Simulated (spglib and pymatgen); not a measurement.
Space group P6₃mc (No. 186); a = 4.580 Å, b = 4.580 Å, c = 7.405 Å, α = 90.00°, β = 90.00°, γ = 120.00°

```
atom  site  symmetry       x       y       z
----  ----  --------  ------  ------  ------
Tb      2a       3m.  0.0000  0.0000  0.4959
Cu      2b       3m.  0.6667  0.3333  0.3242
Pb      2b       3m.  0.3333  0.6667  0.2258
```

**Question.** Do the factor-group analysis of the Γ-point phonons.

**Answer.** Point group 6mm, 6 atoms in the primitive cell, 18 modes. Γ = 3A1 + 3B1 + 3E1 + 3E2. Acoustic: A1 + E1. IR active: 2A1 + 2E1. Raman active: 2A1 + 2E1 + 3E2. Silent: 3B1. (Labels as in phonopy's character tables, standard setting.)

**Question.** Can this crystal be polar, piezoelectric or chiral, and how many independent tensor components has it?

**Answer.** Point group: 6mm
Centre of inversion: no
Chiral (Sohncke) group: no
Spontaneous polarisation: allowed, components z
Dielectric tensor: 2 independent; non-zero ε11, ε22, ε33
Piezoelectric tensor: 3 independent; non-zero d15, d24, d31, d32, d33
Elastic tensor: 5 independent; non-zero C11, C12, C13, C22, C23, C33, C44, C55, C66

(Cartesian frame: a along x, b in the xy plane; Voigt indices.)

Structure: Materials Project mp-20290, relaxed with DFT. Analysis: spglib and pymatgen, 0.01 Å.
